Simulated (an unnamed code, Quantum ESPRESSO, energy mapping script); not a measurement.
# VBr2O: exchange couplings from total energies

Wanted: the magnetic order of VBr2O, its couplings and an estimate of its ordering temperature, by PBE+U (-1.6 eV), QE, GBRV.

Main program and level: Quantum ESPRESSO 7.5; PBE with U = -1.6 eV on V d; plane waves, collinear spin, no spin–orbit coupling.

This is a report of a sequence of runs, with most program output left out.

## 1. Starting point

Symmetry: P-1, No. 2, triclinic system. The conventional cell has a = 3.604 Å, b = 3.667 Å, c = 7.033 Å, α = 75.12°, β = 75.70°, γ = 89.98°. V has 2 O at 1.80 Å and 4 Br at 2.55 Å nearest. Br has 2 V at 2.55 Å nearest. Nearest to O lie 2 V at 1.80 Å. Farther neighbours and most contacts between anions are not listed.

Structure file:

```cif
data_structure
_symmetry_space_group_name_H-M 'P-1'
_symmetry_Int_Tables_number 2
_cell_length_a 3.6039
_cell_length_b 3.6672
_cell_length_c 7.0327
_cell_angle_alpha 75.121
_cell_angle_beta 75.697
_cell_angle_gamma 89.985
_cell_volume 86.85
loop_
_atom_site_label
_atom_site_type_symbol
_atom_site_symmetry_multiplicity
_atom_site_Wyckoff_symbol
_atom_site_fract_x
_atom_site_fract_y
_atom_site_fract_z
_atom_site_occupancy
V1 V 1 a 0.00000 0.00000 0.00000 1
Br1 Br 2 i 0.86998 0.36732 0.26933 1
O1 O 1 d 0.50000 0.00000 0.00000 1
```

The cell comes from a database of computed structures, and need not be the one that the compound takes in experiment.

A negative U is typed here on purpose; it favours fractional filling, the reverse of what U is for. These runs use Quantum ESPRESSO.

## 2. Order 1: parallel, cell A of 8 atoms

Each cell gets its own parallel run on the same mesh, so that most of the mesh error cancels in the differences.

The potential files are GBRV's for PBE; pw.x takes the functional from them.

File pw.in:

```
&control
  calculation = 'scf'
  prefix = 'pw'
  outdir = './tmp/'
  pseudo_dir = './pseudo/'
  verbosity = 'low'
/
&system
  ibrav = 0
  nat = 8
  ntyp = 3
  ecutwfc = 45
  ecutrho = 360
  nbnd = 48
  occupations = 'smearing'
  smearing = 'fd'
  degauss = 0.00367493
  nspin = 2
  starting_magnetization(1) = 0.1538
/
&electrons
  conv_thr = 2.0e-08
  electron_maxstep = 50
  mixing_beta = 0.3
  mixing_mode = 'plain'
/
ATOMIC_SPECIES
  V 50.9415 V.upf
  Br 79.9040 Br.upf
  O 15.9990 O.upf
CELL_PARAMETERS angstrom
  -3.60296176 3.66722019 0.00000000
  3.60490368 3.66722019 0.00000000
  -1.73639396 1.86188095 -6.57120626
ATOMIC_POSITIONS crystal
  V 0.00000000 0.00000000 0.00000000
  V 0.50000000 0.50000000 0.00000000
  Br 0.88333268 0.75331010 0.73067338
  Br 0.38333269 0.25331011 0.73067338
  Br 0.61666732 0.74668990 0.26932662
  Br 0.11666731 0.24668989 0.26932662
  O 0.75000000 0.25000000 0.00000000
  O 0.25000000 0.75000000 0.00000000
K_POINTS automatic
  5 4 3 0 0 0
HUBBARD {ortho-atomic}
U V-3d -1.6
```

Started as:

```
OMP_NUM_THREADS=1 mpirun -n 4 pw.x -nk 4 -in pw.in > pw.out
```

Wall time 0.49 s (4 MPI ranks of Arm Neoverse V1, shared host); peak memory 0.22 GiB.

The run ended with an error.

The program's message: “Error in routine card_hubbard (2): Unknown case for lda_plus_u_kind...”

The fault put into the input: a negative U.

## 3. Parallel start in cell B (8 atoms)

The parallel order again, as the reference for this cell.

File pw.in:

```
&control
  calculation = 'scf'
  prefix = 'pw'
  outdir = './tmp/'
  pseudo_dir = './pseudo/'
  verbosity = 'low'
/
&system
  ibrav = 0
  nat = 8
  ntyp = 3
  ecutwfc = 45
  ecutrho = 360
  nbnd = 48
  occupations = 'smearing'
  smearing = 'fd'
  degauss = 0.00367493
  nspin = 2
  starting_magnetization(1) = 0.1538
/
&electrons
  conv_thr = 2.0e-08
  electron_maxstep = 50
  mixing_beta = 0.3
  mixing_mode = 'plain'
/
ATOMIC_SPECIES
  V 50.9415 V.upf
  Br 79.9040 Br.upf
  O 15.9990 O.upf
CELL_PARAMETERS angstrom
  -3.60393272 0.00000000 0.00000000
  1.73639396 -1.86188095 6.57120626
  0.00194192 7.33444038 0.00000000
ATOMIC_POSITIONS crystal
  V 0.00000000 0.00000000 0.00000000
  V 0.00000000 0.00000000 0.50000000
  Br 0.13002258 0.26932662 0.31832140
  Br 0.13002258 0.26932662 0.81832140
  Br 0.86997742 0.73067338 0.68167860
  Br 0.86997742 0.73067338 0.18167860
  O 0.50000000 0.00000000 0.00000000
  O 0.50000000 0.00000000 0.50000000
K_POINTS automatic
  6 3 3 0 0 0
HUBBARD {ortho-atomic}
U V-3d -1.6
```

Elapsed: 0.49 s, on 4 MPI ranks; peak memory 0.22 GiB.

The run ended with an error.

The program's message: “Error in routine card_hubbard (2): Unknown case for lda_plus_u_kind...”

The fault put into the input: a negative U.

## 4. Run 3 (parallel; cell C, 8 atoms)

A new cell needs its own zero of energy.

File pw.in:

```
&control
  calculation = 'scf'
  prefix = 'pw'
  outdir = './tmp/'
  pseudo_dir = './pseudo/'
  verbosity = 'low'
/
&system
  ibrav = 0
  nat = 8
  ntyp = 3
  ecutwfc = 45
  ecutrho = 360
  nbnd = 48
  occupations = 'smearing'
  smearing = 'fd'
  degauss = 0.00367493
  nspin = 2
  starting_magnetization(1) = 0.1538
/
&electrons
  conv_thr = 2.0e-08
  electron_maxstep = 50
  mixing_beta = 0.3
  mixing_mode = 'plain'
/
ATOMIC_SPECIES
  V 50.9415 V.upf
  Br 79.9040 Br.upf
  O 15.9990 O.upf
CELL_PARAMETERS angstrom
  0.00097096 3.66722019 0.00000000
  1.86656780 -1.80533924 -6.57120626
  -7.20786545 0.00000000 0.00000000
ATOMIC_POSITIONS crystal
  V 0.00000000 0.00000000 0.50000000
  V 0.00000000 0.00000000 0.00000000
  Br 0.36731617 0.73067338 0.93034798
  Br 0.36731617 0.73067338 0.43034798
  Br 0.63268383 0.26932662 0.06965202
  Br 0.63268383 0.26932662 0.56965202
  O 0.00000000 0.00000000 0.25000000
  O 0.00000000 0.00000000 0.75000000
K_POINTS automatic
  6 3 3 0 0 0
HUBBARD {ortho-atomic}
U V-3d -1.6
```

The job ended after 0.49 s (4 MPI ranks; peak memory 0.22 GiB).

The run ended with an error.

The program's message: “Error in routine card_hubbard (2): Unknown case for lda_plus_u_kind...”

The fault put into the input: a negative U.

## 5. Parallel start in cell D (8 atoms)

File pw.in:

```
&control
  calculation = 'scf'
  prefix = 'pw'
  outdir = './tmp/'
  pseudo_dir = './pseudo/'
  verbosity = 'low'
/
&system
  ibrav = 0
  nat = 8
  ntyp = 3
  ecutwfc = 45
  ecutrho = 360
  nbnd = 48
  occupations = 'smearing'
  smearing = 'fd'
  degauss = 0.00367493
  nspin = 2
  starting_magnetization(1) = 0.1538
/
&electrons
  conv_thr = 2.0e-08
  electron_maxstep = 50
  mixing_beta = 0.3
  mixing_mode = 'plain'
/
ATOMIC_SPECIES
  V 50.9415 V.upf
  Br 79.9040 Br.upf
  O 15.9990 O.upf
CELL_PARAMETERS angstrom
  -3.60393272 0.00000000 0.00000000
  -0.00097096 -3.66722019 0.00000000
  -0.13017384 -0.05654172 13.14241251
ATOMIC_POSITIONS crystal
  V 0.50000000 0.50000000 0.50000000
  V 0.00000000 0.00000000 0.00000000
  Br 0.49535927 0.99802052 0.63466331
  Br 0.99535927 0.49802052 0.13466331
  Br 0.00464073 0.50197948 0.86533669
  Br 0.50464073 0.00197948 0.36533669
  O 0.00000000 0.50000000 0.50000000
  O 0.50000000 0.00000000 0.00000000
K_POINTS automatic
  6 6 2 0 0 0
HUBBARD {ortho-atomic}
U V-3d -1.6
```

The job ended after 0.49 s (4 MPI ranks; peak memory 0.22 GiB).

The run ended with an error.

The program's message: “Error in routine card_hubbard (2): Unknown case for lda_plus_u_kind...”

The fault put into the input: a negative U.

## 6. Mapping onto a Heisenberg model

Each energy difference is a sum of couplings weighted by the pairs that the order reverses. A few near shells are fitted to the differences by least squares. Energies are those extrapolated to zero occupation width, not the free energies F.

No pair of orders in one cell converged with its signs kept, so no coupling can be fitted.

## 7. What came out

* couplings: not obtained

In words: The program refused these inputs, so nothing was computed. The fault in the inputs: a negative U.

9 further runs of the session are left out of this account and of its counts and ranges: runs hit by known faults of a program or its files, repeats, responses too ill-conditioned to give a U, cells squeezed past sense, harmless faults, or fits whose shells could not be counted again from the structure.

[Logs and program files are shortened in this print: banners, set-up blocks, solver, clock and traceback lines can be left out without a mark of their own.]

[Logs are printed without paths, hosts, clocks, repeated set-up lines and the standing remarks that a program may print on its own settings, such as how far it seeks lower states.]

[Hosts, paths, dates, database ids (printed as entryN), source tags and the programs' standing remarks are cut or masked in the printed files.]

[Where a cell is said to come from a database of computed structures, the database is the Materials Project.]
